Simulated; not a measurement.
Defect: Al vacancy in wurtzite AlN, charge state -1. The step: one Al atom jumps into the vacancy from a nearby Al site; the atom moves 3.12 Å along (-1.00, 0.00, 0.00) of the unit cell; the moving atom starts with neighbours N at 1.85, N at 1.89, N at 1.91, N at 1.92 Å and ends with N at 1.85, N at 1.89, N at 1.91, N at 1.92 Å. DFT values are from the program (plane-wave PAW, 420 eV unless said) in a cell of 72 host sites, spin-polarised, static, with no finite-size correction. The charge state is imposed; whether it is stable for some Fermi level was not computed. The spin state grew from a typed start, and others were not tried. Forms of the defect that were not tried may lie lower. For the PBE band: the saddle point's order was not checked, and it lies on a symmetry element of the cell, where a band can be held.

| Level | Forward barrier (eV) | Cost of the band or of the saddle's single point |
|---|---|---|
| CHGNet universal potential (has no charge state), its own band | 1.63 | - |
| PBE, the Γ point alone, band relaxed | 2.32 | about 14 core-minutes (a rough figure) |
| PBE, a 2×2×2 k-point mesh shifted by half a step along c, same geometries | 2.10 | around 4 core-minutes (rough) |

The program is a first-principles code.
